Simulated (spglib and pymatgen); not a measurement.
# AlSiNi2: one structure

Space group P2₁ (No. 4); a = 4.4802 Å, b = 4.5301 Å, c = 4.5102 Å, α = 90.00°, β = 91.80°, γ = 90.00°

```tsv
atom	site	symmetry	x	y	z
Al	2a	1	0.0945	0.6500	0.6527
Si	2a	1	0.3988	0.8449	0.1598
Ni	2a	1	0.4046	0.3568	0.3421
Ni	2a	1	0.1124	0.1482	0.8596
```

**Question.** Compute the powder pattern for Co Kα radiation (λ = 1.79026 Å).

**Answer.** Simulated powder pattern, Co Kα, λ = 1.79026 Å (kinematic, ideal powder, no thermal factors, no anomalous dispersion; the 30 strongest lines at most, above 1 %, up to 2θ = 90°):

```csv
2θ (°),d (Å),I/Imax (%),hkl
32.20,3.228,13,(-1 0 1)
32.54,3.195,26,(011)
32.65,3.185,25,(110)
33.25,3.128,11,(101)
39.81,2.629,31,(-1 1 1)
40.70,2.574,29,(111)
46.56,2.265,9.7,(020)
46.80,2.254,13,(002)
47.13,2.239,9.4,(200)
52.31,2.031,58,(-2 0 1)
52.50,2.024,10,(021)
52.57,2.021,100,(120)
52.66,2.018,96,(012)
52.97,2.007,10,(210)
53.51,1.988,8.3,(102)
53.74,1.981,43,(201)
57.55,1.859,29,(-1 1 2)
57.73,1.854,27,(-1 2 1)
57.77,1.853,20,(-2 1 1)
58.41,1.835,27,(121)
58.90,1.821,23,(112)
59.11,1.815,30,(211)
72.14,1.520,4.4,(-2 1 2)
72.41,1.516,5.5,(-1 2 2)
81.53,1.371,4.7,(-1 1 3)
81.75,1.368,5.1,(-1 3 1)
82.33,1.360,5.9,(131)
83.26,1.347,6.6,(113)
83.75,1.341,6.6,(311)
88.13,1.287,6.1,(222)
```

Structure: Materials Project mp-1228043, relaxed with DFT. By spglib and pymatgen, symprec 0.01 Å.
